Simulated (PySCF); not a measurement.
C₄H₉FO, SMILES C(O)[C@@H](CC)F.

Coordinates come from a ωB97X-D3(BJ)/def2-SVP optimisation. Other conformers were not sampled.

Calculation: SMD-ωB97X/6-31G* (PySCF).

Solvation free energies are E(SMD) − E(gas) at the gas-phase geometry, for 1 M in both phases. In vacuum the dipole moment is 1.48 D.

```tsv
solvent	ΔG(solv) (kcal/mol)	its non-electrostatic (CDS) part	dipole (D)
water	(withheld)	(withheld)	(withheld)
acetone	-6.5	-1.5	1.86
benzene	-4.5	-2.3	1.62
```

**Question.** Some entries are withheld; supply them. (An estimate is asked for; the answer gives what the named calculation found.)

**Answer.** 
- water, ΔG(solv) (kcal/mol): -5.2
- water, its non-electrostatic (CDS) part: 3.5
- water, dipole (D): 1.99
